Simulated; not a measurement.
DFT, PBE, plane waves, the program's default PAW files: Ba(MgSb)2, supercell, atoms displaced (from the phase in space group 164, mp-9567) (Mg8Sb8Ba4), 20 atoms. Basis and mesh were picked for this test and aren't claimed converged.

```json
{
 "cell": "9.60, 9.60, 8.21 Å; 90, 90, 120°",
 "distance_to_the_nearest_atom": "2.79 to 3.50 Å",
 "task": "single point",
 "k mesh": "2×2×2",
 "hamiltonian.xc": "pbe",
 "kind_of_files": "paw",
 "scf.occupations.method": "gaussian",
 "scf.occupations.width": "0.05 eV",
 "scf.initial_density.chi_scale": "0.1",
 "output.forces": "true",
 "binding of workers (--pin)": "off",
 "k-point pools (--kpoint-pools)": "1",
 "memory maximum (--max-ram)": "8GiB",
 "accuracy": "medium (default)",
 "basis.precision": "auto (default)",
 "basis.xc_grid": "2 (default)",
 "scf.eigensolver.kind": "auto (default)",
 "scf.convergence.dr2_threshold": "6.54538e-07 (default)",
 "scf.lower_state_search": "light (default)",
 "k-points after symmetry": "8",
 "bands_at_the_start": "140",
 "electrons": "240",
 "plane waves at Γ": "12705",
 "cutoff (eV)": "420",
 "FFT grid": "72×72×60",
 "symmetry_operations": "1"
}
```

Settings of this run: scf.mixing.algorithm = anderson, scf.mixing.preconditioner = auto, scf.mixing.ndim = 1, scf.algorithm = auto; 4 threads.

```
iteration  dr2 (eV)    Hψ
---------  --------  ----
1            2.47e1  5980
2            2.67e0  2088
3           7.64e-1  1316
4           3.21e-1  1122
5           1.50e-1  1096
6           7.34e-2  1160
7           3.69e-2  1015
8           1.89e-2  1016
9           9.84e-3  1065
10          5.23e-3  1126
11          2.83e-3  1032
12          1.56e-3  1073
13          8.70e-4  1153
14          4.93e-4  1056
15          2.81e-4  1222
16          1.62e-4  1223
17          9.45e-5  1167
18          5.54e-5  1196
19          3.27e-5  1093
20          1.93e-5  1205
21          1.15e-5  1216
22          6.86e-6  1097
23          4.10e-6  1215
24          2.46e-6  1206
25          1.48e-6  1118
26          8.92e-7  1140
27          5.33e-7  5761
```

It converged after 27 SCF iterations (all cycles of the run, searches included).

Q: The cycle is slow. Which setting should be changed?

A: One answer among several that fit: scf.mixing.ndim = not set (11 SCF iterations (all cycles of the run, searches included)) or scf.mixing.ndim = 4 (11 SCF iterations (all cycles of the run, searches included)) or scf.mixing.ndim = 16 (11 SCF iterations (all cycles of the run, searches included)), all else kept. With more settings changed, the fewest of all runs of this system: scf.mixing.algorithm = auto (default), scf.mixing.preconditioner = local_kerker, scf.mixing.ndim = not set (8). The first change moves the result by: energy under 0.001 meV/atom, forces (largest component) 0.017 meV/Å. Counts are of single runs.

Keys are those of the program.
